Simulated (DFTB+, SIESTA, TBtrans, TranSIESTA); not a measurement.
# Transport through phenylene between two Al chains (relaxed at zero bias, lead layers held)

A study of how the conductance of phenylene between two Al chains (relaxed at zero bias, lead layers held) changes with the level of theory. The current runs along the third cell vector; the first and last atoms are layers of the leads.

Program: SIESTA 5.4.2, TranSIESTA 5.4.2, TBtrans 5.4.2, DFTB+ 25.1 and DFTB+ 25.1, with a numpy script. Level of theory: PBE, numerical atomic orbitals (DZP), PseudoDojo norm-conserving files converted to PSML; other levels are named step by step, in the first sound run; inputs show where later runs differ. Results are calculated unless marked as measured.

This is a report of a sequence of runs, with most program output left out.

### 1. Starting point

The cell holds 22 atoms: 12 Al, 6 C and 4 H. Cell: a = 10.798 Å, b = 9.000 Å, c = 33.010 Å, α = 90.0°, β = 90.0°, γ = 90.0°. Regions: left electrode layer, 4 atoms (4 Al); scattering region, 14 atoms (4 Al, 6 C and 4 H); right electrode layer, 4 atoms (4 Al). Vacuum lies along a and b. The structure's axis is c.

### 2. Relaxing the channel

Contact distances set the coupling to the leads, so they are relaxed before any transport step; the lead layers are held so that they stay copies of the electrode cell.

Input file RELAX.fdf:

```
SystemLabel RELAX
NumberOfAtoms 22
NumberOfSpecies 3
%block ChemicalSpeciesLabel
  1 13 Al
  2 6 C
  3 1 H
%endblock ChemicalSpeciesLabel
LatticeConstant 1.0 Ang
%block LatticeVectors
  10.798181 0.000000 0.000000
  0.000000 9.000000 0.000000
  0.000000 0.000000 33.009652
%endblock LatticeVectors
AtomicCoordinatesFormat Ang
%block AtomicCoordinatesAndAtomicSpecies
  5.399090 4.500000 1.200000 1
  5.399090 4.500000 3.600000 1
  5.399090 4.500000 6.000000 1
  5.399090 4.500000 8.400000 1
  5.399090 4.500000 10.800000 1
  5.399090 4.500000 13.200000 1
  5.399091 4.500000 15.110000 2
  7.548181 4.500000 15.264048 3
  3.250000 4.500000 15.264048 3
  6.607045 4.500000 15.807413 2
  4.191136 4.500000 15.807413 2
  6.607045 4.500000 17.202239 2
  4.191136 4.500000 17.202239 2
  7.548181 4.500000 17.745604 3
  3.250000 4.500000 17.745604 3
  5.399091 4.500000 17.899652 2
  5.399090 4.500000 19.809652 1
  5.399090 4.500000 22.209652 1
  5.399090 4.500000 24.609652 1
  5.399090 4.500000 27.009652 1
  5.399090 4.500000 29.409652 1
  5.399090 4.500000 31.809652 1
%endblock AtomicCoordinatesAndAtomicSpecies
XC.Functional GGA
XC.Authors PBE
PAO.BasisSize DZP
PAO.EnergyShift 0.01 Ry
PAO.SplitNorm 0.15
Mesh.Cutoff 250 Ry
ElectronicTemperature 800 K
Spin non-polarized
MaxSCFIterations 100
SCF.MustConverge false
SCF.DM.Tolerance 0.0002
SCF.H.Tolerance 0.002 eV
SCF.Mixer.Method Pulay
SCF.Mixer.Weight 0.1
SCF.Mixer.History 10
WriteMullikenPop 1
%block kgrid.MonkhorstPack
  1 0 0 0.0
  0 1 0 0.0
  0 0 3 0.0
%endblock kgrid.MonkhorstPack
MD.TypeOfRun Broyden
MD.Steps 40
MD.MaxForceTol 0.05 eV/Ang
MD.MaxDispl 0.15 Ang
Geometry.Must.Converge false
WriteForces true
WriteMDXmol true
%block Geometry.Constraints
  atom [1 -- 4]
  atom [19 -- 22]
%endblock Geometry.Constraints
```

Command:

```sh
OMP_NUM_THREADS=1 mpirun -n 2 siesta RELAX.fdf > relax.out
```

Run time: 8 min. Hardware: 2 MPI ranks of Intel Xeon Platinum 8259CL at 2.50GHz (Skylake/Cascade Lake), shared host; peak memory 0.95 GiB.

Step by step:

```
step  energy less that of the first step (eV)
   1                                   0.0000
   2                                  -0.0883
   3                                  -0.1397
   4                                  -0.1759
   5                                  -0.1881
   6                                  -0.1950
   7                                  -0.1978
```

The atoms that moved most (Å):

```
atom      dx     dy      dz  length
 Al6   0.000  0.000  -0.059   0.059
Al17   0.000  0.000   0.059   0.059
  H8   0.048  0.000   0.000   0.048
 H14   0.048  0.000   0.000   0.048
  H9  -0.048  0.000   0.000   0.048
 H15  -0.048  0.000   0.000   0.048
 C16   0.000  0.000   0.043   0.043
  C7   0.000  0.000  -0.043   0.043
```

Final coordinates:

```cif
data_structure
_symmetry_space_group_name_H-M 'P 1'
_symmetry_Int_Tables_number 1
_cell_length_a 10.7982
_cell_length_b 9.0000
_cell_length_c 33.0097
_cell_angle_alpha 90.000
_cell_angle_beta 90.000
_cell_angle_gamma 90.000
_cell_volume 3208.00
loop_
_atom_site_label
_atom_site_type_symbol
_atom_site_fract_x
_atom_site_fract_y
_atom_site_fract_z
_atom_site_occupancy
Al1 Al 0.50000 0.50000 0.03635 1
Al2 Al 0.50000 0.50000 0.10906 1
Al3 Al 0.50000 0.50000 0.18177 1
Al4 Al 0.50000 0.50000 0.25447 1
Al5 Al 0.50000 0.50000 0.32618 1
Al6 Al 0.50000 0.50000 0.39810 1
C7 C 0.50000 0.50000 0.45646 1
H8 H 0.70349 0.50000 0.46240 1
H9 H 0.29651 0.50000 0.46240 1
C10 C 0.61343 0.50000 0.47871 1
C11 C 0.38657 0.50000 0.47871 1
C12 C 0.61343 0.50000 0.52129 1
C13 C 0.38657 0.50000 0.52129 1
H14 H 0.70349 0.50000 0.53760 1
H15 H 0.29651 0.50000 0.53760 1
C16 C 0.50000 0.50000 0.54354 1
Al17 Al 0.50000 0.50000 0.60190 1
Al18 Al 0.50000 0.50000 0.67382 1
Al19 Al 0.50000 0.50000 0.74553 1
Al20 Al 0.50000 0.50000 0.81823 1
Al21 Al 0.50000 0.50000 0.89094 1
Al22 Al 0.50000 0.50000 0.96365 1
```

Numbers from this step:

| Item | Value |
| --- | --- |
| free energy | -1774.4834 eV |
| Fermi energy | -3.771 eV |
| orbitals | 254 |
| largest force component on a free atom | 0.03220 eV/Å |
| geometry steps | 8 |

The path lists 7 of the run's 8 geometries; the energy of the last one is missing from the table. From the first geometry to the last the energy changes by -0.199 eV.

### 3. Bulk run of the lead

This step: PBE, numerical atomic orbitals (DZP), PseudoDojo norm-conserving files converted to PSML; periodic bulk run (SIESTA 5.4.2).

System of this step: principal layer of the lead. The cell holds 4 atoms: 4 Al. Cell: a = 10.798 Å, b = 9.000 Å, c = 9.600 Å, α = 90.0°, β = 90.0°, γ = 90.0°. Vacuum lies along a and b. The structure's axis is c.

First the electrode alone: a periodic run of one principal layer, saved for the self-energies. Its Fermi level is the reference for all that follows.

Input file ELEC.fdf:

```
SystemLabel ELEC
NumberOfAtoms 4
NumberOfSpecies 3
%block ChemicalSpeciesLabel
  1 13 Al
  2 6 C
  3 1 H
%endblock ChemicalSpeciesLabel
LatticeConstant 1.0 Ang
%block LatticeVectors
  10.798181 0.000000 0.000000
  0.000000 9.000000 0.000000
  0.000000 0.000000 9.600000
%endblock LatticeVectors
AtomicCoordinatesFormat Ang
%block AtomicCoordinatesAndAtomicSpecies
  5.399090 4.500000 1.200000 1
  5.399090 4.500000 3.600000 1
  5.399090 4.500000 6.000000 1
  5.399090 4.500000 8.400000 1
%endblock AtomicCoordinatesAndAtomicSpecies
XC.Functional GGA
XC.Authors PBE
PAO.BasisSize DZP
PAO.EnergyShift 0.01 Ry
PAO.SplitNorm 0.15
Mesh.Cutoff 250 Ry
ElectronicTemperature 300 K
Spin non-polarized
MaxSCFIterations 200
SCF.MustConverge true
SCF.DM.Tolerance 0.0001
SCF.H.Tolerance 0.001 eV
SCF.Mixer.Method Pulay
SCF.Mixer.Weight 0.1
SCF.Mixer.History 10
WriteMullikenPop 1
%block kgrid.MonkhorstPack
  1 0 0 0.0
  0 1 0 0.0
  0 0 32 0.0
%endblock kgrid.MonkhorstPack
Diag.ParallelOverK true
TS.HS.Save true
TS.DE.Save true
```

Command:

```sh
OMP_NUM_THREADS=1 mpirun -n 2 siesta ELEC.fdf > dzp.lead.out
```

The job ended after 14 s (2 MPI ranks; peak memory 0.5 GiB).

This step gave:

- free energy: -243.6143 eV
- Fermi energy: -3.907 eV
- orbitals: 52
- largest coupling past the next principal layer: 0 eV

SIESTA lists orbital radii in bohr. The longest on the lead's atoms, 7.97 bohr, is 4.22 Å, so two such orbitals overlap up to 8.43 Å; the nearest atoms of layers two apart are 12.00 Å apart. The projectors of the pseudopotentials let the Hamiltonian reach a little farther than the overlap.

A principal layer may touch only the next one. The stored Hamiltonian has no element past the next layer.

### 4. The junction at zero bias, case PBE, DZP

This step: PBE, numerical atomic orbitals (DZP), PseudoDojo norm-conserving files converted to PSML; open system by non-equilibrium Green functions (TranSIESTA 5.4.2).

System of this step: phenylene between two Al chains as built, then relaxed. The cell holds 22 atoms: 12 Al, 6 C and 4 H. Cell: a = 10.798 Å, b = 9.000 Å, c = 33.010 Å, α = 90.0°, β = 90.0°, γ = 90.0°. Regions: left electrode layer, 4 atoms (4 Al); scattering region, 14 atoms (4 Al, 6 C and 4 H); right electrode layer, 4 atoms (4 Al). Vacuum lies along a and b. The structure's axis is c.

The scattering region is made self-consistent with the leads attached; the density comes from a contour in the complex plane, and the charge is free to flow in or out.

Input file DEV.fdf:

```
SystemLabel DEV
NumberOfAtoms 22
NumberOfSpecies 3
%block ChemicalSpeciesLabel
  1 13 Al
  2 6 C
  3 1 H
%endblock ChemicalSpeciesLabel
LatticeConstant 1.0 Ang
%block LatticeVectors
  10.798181 0.000000 0.000000
  0.000000 9.000000 0.000000
  0.000000 0.000000 33.009652
%endblock LatticeVectors
AtomicCoordinatesFormat Ang
%block AtomicCoordinatesAndAtomicSpecies
  5.399090 4.500000 1.200000 1
  5.399090 4.500000 3.600000 1
  5.399090 4.500000 6.000000 1
  5.399090 4.500000 8.400000 1
  5.399090 4.500000 10.766988 1
  5.399090 4.500000 13.141194 1
  5.399091 4.500000 15.067485 2
  7.596376 4.500000 15.263759 3
  3.201806 4.500000 15.263759 3
  6.623961 4.500000 15.802057 2
  4.174219 4.500000 15.802053 2
  6.623961 4.500000 17.207595 2
  4.174217 4.500000 17.207598 2
  7.596376 4.500000 17.745893 3
  3.201807 4.500000 17.745892 3
  5.399092 4.500000 17.942168 2
  5.399090 4.500000 19.868458 1
  5.399090 4.500000 22.242664 1
  5.399090 4.500000 24.609652 1
  5.399090 4.500000 27.009652 1
  5.399090 4.500000 29.409652 1
  5.399090 4.500000 31.809652 1
%endblock AtomicCoordinatesAndAtomicSpecies
XC.Functional GGA
XC.Authors PBE
PAO.BasisSize DZP
PAO.EnergyShift 0.01 Ry
PAO.SplitNorm 0.15
Mesh.Cutoff 250 Ry
ElectronicTemperature 300 K
Spin non-polarized
MaxSCFIterations 200
SCF.MustConverge true
SCF.DM.Tolerance 0.002
SCF.H.Tolerance 0.03 eV
TS.SCF.DM.Tolerance 0.0001
TS.SCF.H.Tolerance 2.205e-04 Ry
SCF.Mixer.Method Pulay
SCF.Mixer.Weight 0.1
SCF.Mixer.History 10
WriteMullikenPop 1
%block kgrid.MonkhorstPack
  1 0 0 0.0
  0 1 0 0.0
  0 0 5 0.0
%endblock kgrid.MonkhorstPack
%block TS.Elecs
  Left
  Right
%endblock TS.Elecs
%block TS.Elec.Left
  HS ELEC.TSHS
  DM-init bulk
  chemical-potential Left
  semi-inf-direction -A3
  electrode-position 1
  bulk true
  Eta 0.0001 eV
  Out-of-core true
  tbt.Out-of-core false
%endblock TS.Elec.Left
%block TS.Elec.Right
  HS ELEC.TSHS
  DM-init bulk
  chemical-potential Right
  semi-inf-direction +A3
  electrode-position end -1
  bulk true
  Eta 0.0001 eV
  Out-of-core true
  tbt.Out-of-core false
%endblock TS.Elec.Right
%block TS.ChemPots
  Left
  Right
%endblock TS.ChemPots
%block TS.ChemPot.Left
  mu V/2
  contour.eq
    begin
      C-Left
      T-Left
    end
%endblock TS.ChemPot.Left
%block TS.Contour.C-Left
  part circle
  from -30.0 eV + V/2 to -10 kT + V/2
  points 25
  method g-legendre
%endblock TS.Contour.C-Left
%block TS.Contour.T-Left
  part tail
  from prev to inf
  points 10
  method g-fermi
%endblock TS.Contour.T-Left
%block TS.ChemPot.Right
  mu -V/2
  contour.eq
    begin
      C-Right
      T-Right
    end
%endblock TS.ChemPot.Right
%block TS.Contour.C-Right
  part circle
  from -30.0 eV - V/2 to -10 kT - V/2
  points 25
  method g-legendre
%endblock TS.Contour.C-Right
%block TS.Contour.T-Right
  part tail
  from prev to inf
  points 10
  method g-fermi
%endblock TS.Contour.T-Right
TS.Elecs.Neglect.Principal true
TS.Contours.Eq.Pole 2.5 eV
%block TS.Contours.nEq
  neq
%endblock TS.Contours.nEq
%block TS.Contour.nEq.neq
  part line
  from -|V|/2 - 5 kT to |V|/2 + 5 kT
  delta 0.02 eV
  method mid-rule
%endblock TS.Contour.nEq.neq
SaveElectrostaticPotential true
DM.UseSaveDM true
SolutionMethod transiesta
TS.Voltage 0 eV
TS.SCF.dQ.Converge false
TS.Contours.nEq.Eta 0.005 eV
```

Command:

```sh
OMP_NUM_THREADS=1 mpirun -n 2 siesta DEV.fdf > dzp.scf0.out
```

Wall time 97 s (2 MPI ranks); peak memory 0.94 GiB.

This step gave:

- orbitals: 254
- excess charge of the open region: -0.00344 e

The open region is not held to a fixed charge; it ends 0.0034 electron under neutrality, which is small.

### 5. T(E) at 0 V, case PBE, DZP

This step: PBE, numerical atomic orbitals (DZP), PseudoDojo norm-conserving files converted to PSML; open system by non-equilibrium Green functions (TBtrans 5.4.2).

With the Hamiltonian fixed, the transmission follows on an energy grid along the real axis; no further self-consistency is needed.

Input file TBT.fdf:

```
TS.Voltage 0 eV
%block TBT.k
  1 0 0 0.0
  0 1 0 0.0
  0 0 1 0.0
%endblock TBT.k
%block TBT.Contour.line
  from -2.0125 eV to 2.0125 eV
  delta 0.025 eV
  method mid-rule
%endblock TBT.Contour.line
TBT.T.Bulk true
TBT.DOS.Gf true
TBT.T.Eig 3
TBT.Elecs.Eta 0.0001 eV
TBT.DOS.A true
TBT.Current.Orb true
%include DEV.fdf
```

Command:

```sh
OMP_NUM_THREADS=1 mpirun -n 2 tbtrans TBT.fdf > dzp.tbt0.out
```

The job ended after 2.8 s (2 MPI ranks; peak memory 0.19 GiB).

This step gave:

* transmission at the Fermi level: 0.5692
* open channels of the lead: 1.998
* conductance: 0.5686 G₀
* thermopower: -0.05704 μV/K

One spin; set to 0 where a lead has no channel. Transmission against energy, zero at the Fermi level:

energy (eV), transmission and a bar:
```
   -2.000       0.02 #
   -1.900       0.01 
   -1.800       0.01 
   -1.700       0.01 
   -1.600       0.00 
   -1.500       0.00 
   -1.400       0.00 
   -1.300       0.00 
   -1.200       0.00 
   -1.100       0.00 
   -1.000       0.00 
   -0.900       0.00 
   -0.800       0.00 
   -0.700       0.00 
   -0.600       0.00 
   -0.500       0.00 
   -0.400       0.00 
   -0.300       0.43 ############
   -0.200       0.54 ###############
   -0.100       0.57 ################
    0.000       0.57 ################
    0.100       0.57 ################
    0.200       0.57 ################
    0.300       0.57 ################
    0.400       0.57 ################
    0.500       0.59 #################
    0.600       0.60 #################
    0.700       0.63 ##################
    0.800       0.66 ###################
    0.900       0.70 ####################
    1.000       0.76 ######################
    1.100       0.82 #######################
    1.200       0.88 #########################
    1.300       0.93 ##########################
    1.400       0.98 ############################
    1.500       1.02 #############################
    1.600       1.05 ##############################
    1.700       1.06 ##############################
    1.725       1.07 ##############################
    1.800       1.06 ##############################
    1.900       1.04 #############################
    2.000       1.00 ############################
```

Mulliken DOS an atom, one spin over height of the atomic layer and energy from the Fermi level.

log10 of the mean of each cell in states/eV; the least values stand at a floor. Values, 12 rows by 8 columns:
```
-0.5 -0.3 -1.3 -1.3 -1.3 -1.3 -0.3 -0.5
-0.5 -0.3 -1.3 -1.3 -1.3 -1.3 -0.3 -0.5
-0.5 -0.2 -1.3 -1.4 -1.4 -1.3 -0.2 -0.5
-0.7 -0.3 -1.6 -1.5 -1.5 -1.6 -0.3 -0.7
-0.6 -0.2 -1.8 -1.6 -1.6 -1.8 -0.2 -0.6
-0.2 -0.1 -1.9 -1.6 -1.6 -1.9 -0.1 -0.2
 0.1  0.0 -1.8 -1.5 -1.5 -1.8  0.0  0.1
-0.8 -0.9 -2.8 -2.5 -2.5 -2.8 -0.9 -0.8
-4.0 -4.8 -5.8 -5.8 -5.8 -5.8 -4.8 -4.0
-2.1 -2.3 -3.1 -3.6 -3.6 -3.1 -2.3 -2.1
-1.2 -1.3 -2.1 -2.5 -2.5 -2.1 -1.3 -1.2
-1.0 -1.1 -1.9 -2.2 -2.2 -1.9 -1.1 -1.0
```
Columns: height of the atomic layer (Å) from 10.8 to 22.2 (not evenly spaced); rows upwards: energy from the Fermi level (eV) from -2 to 2.

One spin. Open channels of the lead against energy, zero at the Fermi level:

```
energy (eV)  open channels of the lead
     -2.000                      1.000
     -1.900                      1.000
     -1.800                      1.000
     -1.700                      1.000
     -1.600                      1.000
     -1.500                      1.000
     -1.400                      1.000
     -1.300                      0.999
     -1.200                     2.5e-7
     -1.100                     3.2e-8
     -1.000                     1.1e-8
     -0.900                     5.6e-9
     -0.800                     3.6e-9
     -0.700                     2.8e-9
     -0.600                     3.4e-9
     -0.500                     1.5e-8
     -0.400                     2.5e-6
     -0.300                       2.00
     -0.200                       2.00
     -0.100                       2.00
      0.000                       2.00
      0.100                       2.00
      0.200                       2.00
      0.300                       2.00
      0.400                       2.00
      0.500                       2.00
      0.600                       2.00
      0.700                       2.00
      0.800                       2.00
      0.900                       2.99
      1.000                       3.00
      1.100                       3.00
      1.200                       3.00
      1.300                       3.00
      1.400                       3.00
      1.500                       3.00
      1.600                       3.00
      1.700                       3.00
      1.800                       3.00
      1.900                       3.00
      2.000                       3.00
```

One spin; device region. Table of density of states, device by energy, zero at the Fermi level; read off at these points:

```
energy (eV)  density of states, device (states/eV)
      -2.00                                  0.474
      -1.80                                  0.414
      -1.60                                  0.339
      -1.40                                  0.223
      -1.20                                 2.6e-4
      -1.00                                 2.3e-4
      -0.80                                 2.4e-4
      -0.60                                 3.2e-4
      -0.40                                0.00318
      -0.30                                   5.40
      -0.20                                   4.95
       0.00                                   3.60
       0.20                                   2.65
       0.40                                   2.03
       0.60                                   1.64
       0.80                                   1.42
       1.00                                   2.30
       1.08                                   2.34
       1.20                                   2.31
       1.40                                   2.22
       1.60                                   2.14
       1.80                                   2.05
       2.00                                   1.94
```

The eigenchannel transmission by energy, zero at the Fermi level:

```
energy (eV)  channel 1  channel 2  channel 3
     -2.000     0.0190    3.0e-12          0
     -1.900     0.0137    3.0e-12          0
     -1.800    0.00963    3.0e-12          0
     -1.700    0.00653    3.0e-12          0
     -1.600    0.00419    3.0e-12          0
     -1.500    0.00243    3.0e-12          0
     -1.400    0.00113    3.0e-12    1.7e-14
     -1.300     2.1e-4    3.0e-12    3.1e-14
     -1.200    6.2e-11    2.5e-12    6.3e-14
     -1.100    1.5e-11    1.8e-12    1.4e-13
     -1.000    7.8e-12    1.1e-12    3.2e-13
     -0.900    5.9e-12    8.7e-13    5.7e-13
     -0.800    5.2e-12    2.7e-12    2.9e-13
     -0.700    1.1e-11    4.8e-12    5.3e-13
     -0.600    5.8e-11    4.6e-12    2.9e-12
     -0.500    6.3e-10    3.1e-11    4.4e-12
     -0.400     8.5e-8     3.8e-9    4.3e-12
     -0.300      0.406     0.0198    4.2e-12
     -0.200      0.514     0.0257    4.1e-12
     -0.100      0.541     0.0255    4.0e-12
      0.000      0.545     0.0238    3.9e-12
      0.100      0.545     0.0220    3.8e-12
      0.200      0.545     0.0204    3.7e-12
      0.300      0.548     0.0190    3.5e-12
      0.400      0.556     0.0180    3.4e-12
      0.500      0.569     0.0171    5.1e-12
      0.600      0.588     0.0165    1.5e-11
      0.700      0.613     0.0160    5.6e-11
      0.800      0.644     0.0157    3.9e-10
      0.900      0.681     0.0155     5.5e-4
      1.000      0.724     0.0248     0.0155
      1.100      0.772     0.0338     0.0155
      1.200      0.822     0.0384     0.0156
      1.300      0.872     0.0413     0.0158
      1.400      0.920     0.0434     0.0161
      1.500      0.960     0.0450     0.0164
      1.600      0.987     0.0464     0.0168
      1.700      1.000     0.0475     0.0173
      1.800      0.994     0.0485     0.0179
      1.900      0.972     0.0493     0.0185
      2.000      0.935     0.0501     0.0192
```

The conductance is 0.569 G0. The largest eigenchannels at the Fermi level pass 0.55 and 0.024. By hand: With G0 = 2e²/h = 77.48 µS, G = 0.569 × 77.48 µS = 44.1 µS, a resistance of 22.7 kΩ. The shot noise follows from the channels: F = ΣT(1 − T)/ΣT = 0.271 / 0.569 = 0.48.

(Continued in part 2 of 2.)

[Logs are printed without paths, hosts, clocks, repeated set-up lines and the standing remarks that a program may print on its own settings, such as how far it seeks lower states.]

[Hosts, paths, dates, database ids (printed as entryN), source tags and the programs' standing remarks are cut or masked in the printed files.]
